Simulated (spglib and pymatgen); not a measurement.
An unreduced description of a crystal follows.

```
K2ZrF6
1.0
    3.27130     5.69470     0.00000
   -0.06476     0.00000     6.94161
    3.20654    -5.69470     6.94161
F K Zr
12 4 2
Direct
  0.31919   0.04746   0.81509
  0.48868   0.46868   0.15280
  0.01063   0.76333   0.09033
  0.35001   0.57828   0.78427
  0.56502   0.80172   0.22914
  0.76406   0.50076   0.03010
  0.24211   0.20611   0.09257
  0.93355   0.92198   0.36781
  0.90273   0.39116   0.39863
  0.62525   0.87795   0.47571
  0.62749   0.09149   0.70719
  0.68772   0.16772   0.95376
  0.30544   0.62357   0.45548
  0.94730   0.34587   0.72742
  0.99040   0.80853   0.77052
  0.26234   0.16091   0.41238
  0.57965   0.18800   0.13817
  0.67309   0.78144   0.04473
```

**Question.** Find the space group, the conventional cell and the occupied Wyckoff positions.

**Answer.** Monoclinic, point group 2/m, Pearson symbol mS36; the primitive cell holds 18 atoms. Sites, in one of the equivalent choices of origin:

Space group C2/c (No. 15); a = 6.5426 Å, b = 11.3894 Å, c = 6.9419 Å, α = 90.00°, β = 90.53°, γ = 90.00°

```csv
atom,site,symmetry,x,y,z
K,8f,1,0.0215,0.3425,0.0029
Zr,4e,2,0.0000,0.0467,0.2500
F,8f,1,0.4618,0.4005,0.0453
F,8f,1,0.1916,0.1927,0.2775
F,8f,1,0.2082,0.4846,0.2864
```

Structure: Materials Project mp-5450, relaxed with DFT. (spglib and pymatgen; tolerance 0.01 Å.)
